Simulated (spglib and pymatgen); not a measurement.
Total pair distribution g(r) of the ideal crystal, all pairs weighted alike, broadened by a Gaussian of σ = 0.08 Å:

(r (Å), g(r)): (2.1, 0.00); (2.2, 0.02); (2.3, 0.24); (2.4, 1.08); (2.5, 2.25); (2.6, 2.77); (2.7, 3.41); (2.8, 2.56); (2.9, 0.82); (3.0, 0.39); (3.1, 0.79); (3.2, 1.63); (3.3, 1.78); (3.4, 1.08); (3.5, 0.72); (3.6, 0.31); (3.7, 0.37); (3.8, 0.39); (3.9, 0.37); (4.0, 0.64); (4.1, 1.51); (4.2, 1.66); (4.3, 0.84); (4.4, 0.62); (4.5, 0.53); (4.6, 0.30); (4.7, 0.46); (4.8, 1.31); (4.9, 2.10); (5.0, 1.50); (5.1, 0.80); (5.2, 1.16); (5.3, 1.76); (5.4, 1.23); (5.5, 0.63); (5.6, 0.59); (5.7, 1.00); (5.8, 1.30); (5.9, 1.18); (6.0, 0.50)

Pick the candidate that matches the pair distribution.
(A) NbGeAs, P4/nmm, origin choice 1 (No. 129), a = b = 3.5923 Å, c = 7.9713 Å, α = β = γ = 90.00°
(B) Eu3(GeAs2)2, P2₁/c (No. 14), a = 7.5194 Å, b = 18.1458 Å, c = 7.4645 Å, α = γ = 90.00°, β = 111.38°
(C) Re5(NiAs6)2, Pnnm (No. 58), a = 12.6486 Å, b = 15.7429 Å, c = 3.2490 Å, α = β = γ = 90.00°
(D) ReGeAs, C2/m (No. 12), a = 9.1914 Å, b = 3.2369 Å, c = 7.8052 Å, α = γ = 90.00°, β = 120.90°

D, ReGeAs, C2/m (No. 12), a = 9.1914 Å, b = 3.2369 Å, c = 7.8052 Å, α = γ = 90.00°, β = 120.90°

Other candidates: Re5(NiAs6)2, DFT-relaxed, Materials Project mp-504815; Eu3(GeAs2)2, DFT-relaxed, Materials Project mp-1200526; NbGeAs, DFT-relaxed, Materials Project mp-1018812.

The structure is the DFT-relaxed one (GGA, GGA+U or r2SCAN) of Materials Project entry mp-1219536. Worked out with spglib and pymatgen to 0.01 Å.
